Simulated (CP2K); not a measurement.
The C K edge of gamma-butyrolactone was computed by TDDFT (CP2K XAS_TDP, aug-cc-pVDZ, TDA) at these levels: BHandHLYP, PBEh(45%) and PBEh(45%) + GW2X. The first three lines of C2 (bonded to C and 2 O) with a strength over 0.0015, energy in eV and strength:

```
run           first          second           third
  1  290.06 (0.074)  294.42 (0.002)  295.19 (0.002)
  2  285.45 (0.079)  290.04 (0.002)  290.90 (0.002)
  3  283.47 (0.076)  287.83 (0.002)  288.60 (0.002)
```

Question: Which run is which?

Run 1: PBEh(45%) + GW2X (45 % exact exchange). Run 2: BHandHLYP (50 % exact exchange). Run 3: PBEh(45%) (45 % exact exchange). Self-interaction lifts the core level, so the uncorrected lines rise with the share of exact exchange. The GW2X run keeps the spacings of its parent: 4.36 eV between the first two lines in run 1, 4.36 eV in run 3. Its shift is +6.59 eV, since the Kohn–Sham level at this share of exchange lies that far above the quasiparticle level.

Measured cost of this study's runs, whether or not they are used above (CP2K, core-level spectrum, C4H6O2, 12 atoms, basis aug-cc-pVDZ), all on 2 threads of Arm Neoverse V1, shared host:

| level | runs | wall time |
| --- | --- | --- |
| PBEh(45%), all-electron | 2 | 40 to 92 s each |
| BHandHLYP, all-electron | 1 | 97 s |

[Banner, clock and machine lines of the logs are left out without a mark of their own.]

[Logs are printed without paths, hosts, clocks, repeated set-up lines and the standing remarks that a program may print on its own settings, such as how far it seeks lower states.]

[Hosts, paths, dates, database ids (printed as entryN), source tags and the programs' standing remarks are cut or masked in the printed files.]
